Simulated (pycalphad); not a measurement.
CALPHAD calculation (pycalphad, COST 507 light-alloy database (1999)), 1 atm. These are 1990s assessments: newer ones move some temperatures and phases. Phase fractions are per mole of atoms.

### Question
Give the equilibrium state of Mn-11.46Ti (at.%) at 627 °C.

### Answer
α-Mn, fraction 0.992, with 11.3 Ti at.%; LAVES_C14, fraction 0.008, with 31.0 Ti at.%.

### Question
Give the equilibrium state of Mn-11.46Ti (at.%) at 1177 °C.

### Answer
```
T = 1450.00 K, P = 101325 Pa, N = 1 mol of atoms
G = -86843 J/mol, H = 42390 J/mol, S = 89.13 J/(mol K)  (SER reference)
chemical potentials (J/mol): Mn -84623, Ti -103999
phase             fraction      x(Mn)      x(Ti)
BCC_A2              0.6820     0.9182     0.0818
MN4TI               0.3180     0.8150     0.1850
```

Database names, with the compositions (at.%) that they take in these runs: MN4TI: Mn 82 Ti 18; LAVES_C14: Mn 67-69 Ti 31-33. BCC_A2 is bcc.
